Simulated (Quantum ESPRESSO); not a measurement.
**Quick settings and what they miss: LaSbTe (P1, 6 atoms in the cell)**

Self-consistent single point.

```
CELL_PARAMETERS angstrom
      4.40987     0.00000     0.00000
      0.00000     4.40987     0.00000
      0.00000     0.00000     9.73998
ATOMIC_POSITIONS crystal
  La 0.96812 0.49728 0.71125
  La 0.50282 0.00929 0.27875
  Sb 0.01831 0.98799 0.00860
  Sb 0.50777 0.48034 0.00767
  Te 0.99609 0.51934 0.36875
  Te 0.50689 0.00575 0.62497
```

Method of the run: LDA (PZ), GBRV 1.5 ultrasoft (LDA) pseudopotentials (plane waves; Quantum ESPRESSO).

Base settings: ecutwfc = 40 Ry; ecutrho = 200 Ry; occupations = smearing; smearing = methfessel-paxton; degauss = 0.0073499 Ry; potentials = {La: la_lda_v1.uspp.F.UPF, Sb: sb_lda_v1.4.uspp.F.UPF, Te: te_lda_v1.uspp.F.UPF}; K_POINTS = automatic 4 4 2 0 0 0; conv_thr = 1e-10 Ry; mixing_beta = 0.4.

Tight run (finer mesh or higher cutoff; not a proven limit): ecutwfc: 40 Ry → 56 Ry; ecutrho: 200 Ry → 280 Ry; conv_thr: 1e-10 Ry → 7.3e-11 Ry; K_POINTS: automatic 4 4 2 0 0 0 → automatic 6 6 3 0 0 0. It gave Fermi level (on the code's own zero) 9.23 eV; pressure -3.42 GPa; largest force (vector length) 0.947 eV/Å.

Quick runs, as changes from the base:
- A: the base itself
- B: ecutwfc: 40 Ry → 24 Ry; ecutrho: 200 Ry → 120 Ry; smearing: methfessel-paxton → gaussian; degauss: 0.0073499 Ry → 0.036749 Ry; pseudopotentials: {La: la_lda_v1.uspp.F.UPF, Sb: sb_lda_v1.4.uspp.F.UPF, Te: te_lda_v1.uspp.F.UPF} → {La: la_pbesol_v1.uspp.F.UPF, Sb: sb_pbesol_v1.4.uspp.F.UPF, Te: te_pbesol_v1.uspp.F.UPF}; K_POINTS: automatic 4 4 2 0 0 0 → automatic 3 3 3 0 0 0 [PBEsol]
- C: ecutwfc: 40 Ry → 28 Ry; ecutrho: 200 Ry → 140 Ry; smearing: methfessel-paxton → fermi-dirac; degauss: 0.0073499 Ry → 0.036749 Ry; K_POINTS: automatic 4 4 2 0 0 0 → automatic 4 4 4 0 0 0
- D: ecutwfc: 40 Ry → 32 Ry; ecutrho: 200 Ry → 160 Ry; pseudopotentials: {La: la_lda_v1.uspp.F.UPF, Sb: sb_lda_v1.4.uspp.F.UPF, Te: te_lda_v1.uspp.F.UPF} → {La: la_pbesol_v1.uspp.F.UPF, Sb: sb_pbesol_v1.4.uspp.F.UPF, Te: te_pbesol_v1.uspp.F.UPF}; K_POINTS: automatic 4 4 2 0 0 0 → automatic 2 2 2 1 1 1 [PBEsol]
- E: ecutwfc: 40 Ry → 24 Ry; ecutrho: 200 Ry → 120 Ry; degauss: 0.0073499 Ry → 0.0147 Ry; K_POINTS: automatic 4 4 2 0 0 0 → automatic 1 1 1 0 0 0

Energies are extrapolated to zero smearing width, which holds to low order in the width alone (under cold and Methfessel-Paxton smearing the free energy itself is taken).

Dashes: energy of B, D, another energy zero; time of E, under 30 s.

† marks runs with another functional, U, potentials or spin treatment: their distance from the tight run is not a convergence error alone.

The count of work is k-points × plane waves × bands × iterations; it is no time. Core times come from one kind of shared machine and are given to one figure; runs under 30 s give none.

The starting cell comes from a database of computed structures (which also holds hypothetical and non-ambient phases and stackings), without a prior relaxation at this level. Its atoms were displaced at random from the sites of space group no. 129. In the base run, with a pressure of about -4 GPa the cell is away from its equilibrium volume at this level. Without a gap this mesh is coarse (it stands for a supercell whose shortest vector is 18 Å).

```tsv
run	energy less tight (meV/atom)	pressure less tight (GPa)	largest miss in a force vector (eV/Å)	count of work / tight	core time / tight (rough)
A	11.3	-0.13	0.101	0.24	0.3
B†	–	-46.46	0.065	0.071	0.09
C	392.9	-12.95	0.131	0.31	0.4
D†	–	-2.68	0.298	0.033	0.1
E	2859.3	-34.28	3.228	0.0064	–
```

Among the runs at the tight run's level, the energy misses run from 11.3 to 2859.3 meV/atom.

Left out of this page: 1 run of the series outside the window shown, repeating another row's setting, or not comparable.
